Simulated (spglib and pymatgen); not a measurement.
A powder of MgMnF$_{6}$ is trigonal.

Simulated powder pattern, Co Kα, λ = 1.79026 Å (kinematic, ideal powder, no thermal factors, no anomalous dispersion; the 18 strongest lines at most, above 1 %, up to 2θ = 90°):

| 2θ (°) | I/Imax (%) |
|---|---|
| 23.51 | 8.6 |
| 25.46 | 21 |
| 28.93 | 100 |
| 40.13 | 17 |
| 42.59 | 2.5 |
| 47.04 | 1.6 |
| 49.21 | 40 |
| 52.30 | 3.3 |
| 59.95 | 17 |
| 66.15 | 30 |
| 67.95 | 2.8 |
| 69.65 | 10 |
| 71.22 | 3.0 |
| 76.29 | 8.1 |
| 77.95 | 14 |
| 81.14 | 2.6 |
| 82.77 | 1.1 |
| 86.66 | 5.6 |

Question: Index the lines and give the lattice centring and cell parameters.

Answer: Centring R, a = b = 4.930 Å, c = 13.183 Å, α = β = 90.00°, γ = 120.00°. Lines: 23.51° (0003), 25.46° (1 0 -1 1), 28.93° (0 1 -1 2), 40.13° (1 0 -1 4), 42.59° (1 1 -2 0), 47.04° (0 1 -1 5), 49.21° (1 1 -2 3)+(2 -1 -1 3), 52.30° (2 0 -2 2), 59.95° (0 2 -2 4), 66.15° (1 1 -2 6)+(2 -1 -1 6), 67.95° (2 1 -3 1)+(3 -1 -2 1), 69.65° (1 2 -3 2)+(3 -2 -1 2), 71.22° (0 1 -1 8), 76.29° (2 1 -3 4)+(3 -1 -2 4), 77.95° (3 0 -3 0), 81.14° (1 2 -3 5)+(3 -2 -1 5), 82.77° (0 3 -3 3)+(3 0 -3 3), 86.66° (2 0 -2 8). The structure behind the pattern has space group R-3, hexagonal axes (No. 148); the lines alone need not fix it.

Structure: Materials Project mp-1391800, relaxed with DFT. Analysis: spglib and pymatgen, 0.01 Å.
